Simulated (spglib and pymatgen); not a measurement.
An unreduced description of a crystal follows.

```xyz
14
Lattice="-5.3146 9.4232 1.7511 -4.6131 10.9149 -4.1471 1.0724 -11.4203 3.5981" Properties=species:S:1:pos:R:3 pbc="T T T"
Ce    -3.1897     0.3125     2.4053
Ce    -3.7259     6.0226     0.6063
O     -5.7976    11.3907    -2.8999
O     -2.9459    -1.8279     2.8040
O     -6.2673    11.5695    -0.0346
O     -3.2812     4.3097    -0.6851
O     -3.4334     2.4528     2.0066
O     -7.7113     7.2301     1.3487
O     -5.4138     6.5340    -0.9032
O     -5.5786     5.0058     1.5667
Sr    -4.9720     2.4911    -0.0307
Sr    -6.0205     9.0487     0.6942
Sr    -0.8059    -2.5239     1.5671
Sr    -5.5735     3.1488     3.2435
```

**Question.** Reduce this cell to its standard setting and name the space group.

**Answer.** Orthorhombic, point group mmm, Pearson symbol oP14; the primitive cell holds 14 atoms. Sites, in one of the equivalent choices of origin:

Space group Pbam (No. 55); a = 6.1241 Å, b = 10.3448 Å, c = 3.6184 Å, α = β = γ = 90.00°

```tsv
atom	site	symmetry	x	y	z
Sr	4h	..m	0.4364	0.1793	0.5000
Ce	2a	..2/m	0.0000	0.0000	0.0000
O	4h	..m	0.2739	0.4570	0.5000
O	4g	..m	0.1433	0.1940	0.0000
```

The structure is the DFT-relaxed one (GGA, GGA+U or r2SCAN) of Materials Project entry mp-15743. Worked out with spglib and pymatgen to 0.01 Å.
